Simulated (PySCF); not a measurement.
PySCF input for Pb(Br)2 anion (Br2Pb), SMILES [Br][Pb][Br] (connectivity only; charge and spin as stated), charge -1, multiplicity 2, PBE0-D3(BJ)/def2-SVPD. Geometry optimised at PBE0-D3(BJ)/def2-SVPD. The multiplicity is an assumed one; other spin states were not compared. The isomer is the one that the SMILES or the coordinates give; other isomers of the formula were not compared. The def2 effective core potentials stand for the cores of Pb; spin–orbit coupling is left out.

```python
import numpy as np
from pyscf import gto, scf, dft, df
from pyscf.hessian import thermo

mol = gto.M(
    atom='''
    Pb    0.00000000   -0.00000000    0.79813177
    Br    0.00000000    2.19547737   -0.93495435
    Br    0.00000000   -2.19547737   -0.93495436
    ''',
    basis='def2-SVPD',
    ecp={'Pb': 'def2-svp'},
    charge=-1,
    spin=1,
    max_memory=1600,
    verbose=3,
)
mf = dft.UKS(mol, xc='pbe0').density_fit(auxbasis='def2-universal-jkfit')
mf.disp = 'd3bj'
mf.grids.level = 3
mf.conv_tol = 1e-11
mf.max_cycle = 100
mf.kernel()
fine, coarse = mf.grids, dft.Grids(mol).set(level=1).build(with_non0tab=True)
for _ in range(3):  # follow internal instabilities
    mf.grids = coarse
    mo, _, stable, _ = mf.stability(return_status=True, nroots=4)
    mf.grids = fine
    if stable:
        break
    mf.kernel(mf.make_rdm1(mo, mf.mo_occ))

# [left out here: the lines that compute and print the analytic Hessian (its translational invariance restored by hand, since the grid's response is missing), thermochemistry and intensities]
```

Output:

```

WARN: HOMO -0.584011928958778 >= LUMO -0.584011928958755

converged SCF energy = -5340.16432330699  <S^2> = 0.75323304  2S+1 = 2.0032304
<class 'pyscf.df.df_jk.DFUKS'> wavefunction is stable in the internal stability analysis

WARN: DFTD3 does not support analytical Hessian, using finite difference


WARN: Mole.unit (angstrom) is changed to Bohr

Mode                                 0                   1                   2
Irrep
Freq [cm^-1]                       44.4584            152.3701            162.8299
Reduced mass [au]                  89.3507             99.6179             95.3268
Force const [Dyne/A]                0.1041              1.3627              1.4891
Char temp [K]                      63.9657            219.2267            234.2759
Normal mode                   x     y     z       x     y     z       x     y     z
       0  Pb                 0.00  0.00  0.03    0.00 -0.04 -0.00   -0.00  0.00 -0.04
       1  Br                -0.00 -0.06 -0.04    0.00  0.05 -0.04   -0.00 -0.05  0.05
       2  Br                 0.00  0.06 -0.04   -0.00  0.05  0.04    0.00  0.05  0.05
temperature 298.1500 [K]
pressure 101325.00 [Pa]
Rotational constants [GHz] 1.86494 0.65609 0.48534
Symmetry number 2
Zero-point energy (ZPE) 0.00082 [Eh]   2151.235 [J/mol]
                           tot       elec      trans        rot        vib
Entropy [J/mol/K]       353.439      5.763    182.396    122.566     42.714
Cv [J/mol/K]             49.075      0.000     12.472     12.472     24.132
Cp [J/mol/K]             57.390      0.000     20.786     12.472     24.132
Internal energy [J/mol]                      3718.434   3718.434   7683.318
Internal energy [Eh]   -5340.15856  -5340.16432
Enthalpy [J/mol]                             6197.391   3718.434   7683.318
Enthalpy [Eh]          -5340.15762
Gibbs free energy [J/mol]                  -48183.957 -32824.476  -5051.860
Gibbs free energy [Eh] -5340.19776
mode   freq/cm-1   IR/(km/mol)
   1       44.46         0.356
   2      152.37        49.436
   3      162.83        17.470
max |gradient| / (hartree/bohr): 0.0001490137254190509
APT charges: [ 0.6416 -0.8208 -0.8208]
```

Self-consistency was reached.
